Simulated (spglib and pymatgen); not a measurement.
Space group Cmmm (No. 65); a = 4.3261 Å, b = 22.8088 Å, c = 4.3801 Å, α = β = γ = 90.00°

```csv
atom,site,symmetry,x,y,z
Dy,4j,m2m,0.5000,0.1760,0.5000
Ni,2a,mmm,0.0000,0.0000,0.0000
Sn,4j,m2m,0.5000,0.4315,0.5000
Sn,4i,m2m,0.0000,0.2066,0.0000
Sn,4i,m2m,0.0000,0.4309,0.0000
```

**Question.** List the spots of the zero-order Laue zone for the beam along [101].

**Answer.** one of each Friedel pair, out to 0.58 1/Å (kinematic intensities, thin crystal, no double diffraction; above 0.5 % of the strongest):

```json
[
 {"hkl": "060", "g (1/Å)": "0.263", "d (Å)": "3.801", "I (%)": "1.1"},
 {"hkl": "1 1 -1", "g (1/Å)": "0.328", "d (Å)": "3.050", "I (%)": "6.2"},
 {"hkl": "1 -1 -1", "g (1/Å)": "0.328", "d (Å)": "3.050", "I (%)": "6.2"},
 {"hkl": "1 3 -1", "g (1/Å)": "0.351", "d (Å)": "2.853", "I (%)": "45"},
 {"hkl": "1 -3 -1", "g (1/Å)": "0.351", "d (Å)": "2.853", "I (%)": "45"},
 {"hkl": "080", "g (1/Å)": "0.351", "d (Å)": "2.851", "I (%)": "100"},
 {"hkl": "1 5 -1", "g (1/Å)": "0.392", "d (Å)": "2.551", "I (%)": "90"},
 {"hkl": "1 -5 -1", "g (1/Å)": "0.392", "d (Å)": "2.551", "I (%)": "90"},
 {"hkl": "0 10 0", "g (1/Å)": "0.438", "d (Å)": "2.281", "I (%)": "2.0"},
 {"hkl": "1 7 -1", "g (1/Å)": "0.447", "d (Å)": "2.238", "I (%)": "15"},
 {"hkl": "1 -7 -1", "g (1/Å)": "0.447", "d (Å)": "2.238", "I (%)": "15"},
 {"hkl": "1 9 -1", "g (1/Å)": "0.511", "d (Å)": "1.956", "I (%)": "11"},
 {"hkl": "1 -9 -1", "g (1/Å)": "0.511", "d (Å)": "1.956", "I (%)": "11"},
 {"hkl": "0 12 0", "g (1/Å)": "0.526", "d (Å)": "1.901", "I (%)": "6.5"},
 {"hkl": "1 11 -1", "g (1/Å)": "0.581", "d (Å)": "1.720", "I (%)": "5.7"},
 {"hkl": "1 -11 -1", "g (1/Å)": "0.581", "d (Å)": "1.720", "I (%)": "5.7"}
]
```

Structure: Materials Project mp-1079605, relaxed with DFT. By spglib and pymatgen, symprec 0.01 Å.
